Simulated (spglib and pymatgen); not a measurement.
Total pair distribution g(r) of the ideal crystal, all pairs weighted alike, broadened by a Gaussian of σ = 0.08 Å:

| r (Å) | g(r) |
|---|---|
| 2.6 | 0.00 |
| 2.7 | 0.23 |
| 2.8 | 2.62 |
| 2.9 | 7.92 |
| 3.0 | 7.16 |
| 3.1 | 1.88 |
| 3.2 | 0.13 |
| 3.3 | 0.00 |
| 3.4 | 0.00 |
| 3.5 | 0.00 |
| 3.6 | 0.00 |
| 3.7 | 0.00 |
| 3.8 | 0.01 |
| 3.9 | 0.09 |
| 4.0 | 0.47 |
| 4.1 | 1.62 |
| 4.2 | 1.99 |
| 4.3 | 0.70 |
| 4.4 | 0.11 |
| 4.5 | 0.01 |
| 4.6 | 0.00 |
| 4.7 | 0.00 |
| 4.8 | 0.05 |
| 4.9 | 0.64 |
| 5.0 | 3.11 |
| 5.1 | 5.63 |
| 5.2 | 3.19 |
| 5.3 | 0.61 |
| 5.4 | 0.04 |
| 5.5 | 0.00 |
| 5.6 | 0.03 |
| 5.7 | 0.32 |
| 5.8 | 1.31 |
| 5.9 | 2.03 |
| 6.0 | 1.07 |

Task: Pick the candidate that matches the pair distribution.
A) LaCePd6, P4/mmm (No. 123), a = b = 4.1710 Å, c = 8.3165 Å, α = β = γ = 90.00°
B) LaCd2Pd, Cmcm (No. 63), a = 4.3471 Å, b = 10.1528 Å, c = 8.4372 Å, α = β = γ = 90.00°
C) LaGa3Pd, I-4m2 (No. 119), a = b = 4.3012 Å, c = 10.6342 Å, α = β = γ = 90.00°
D) La(GePd)2, I4/mmm (No. 139), a = b = 4.3896 Å, c = 10.1041 Å, α = β = γ = 90.00°

Result: A, LaCePd6, P4/mmm (No. 123), a = b = 4.1710 Å, c = 8.3165 Å, α = β = γ = 90.00°

Other candidates: LaCd2Pd, DFT-relaxed, Materials Project mp-12469; La(GePd)2, DFT-relaxed, Materials Project mp-21033; LaGa3Pd, DFT-relaxed, Materials Project mp-1222842.

The structure is the DFT-relaxed one (GGA, GGA+U or r2SCAN) of Materials Project entry mp-1222905. (spglib and pymatgen; tolerance 0.01 Å.)
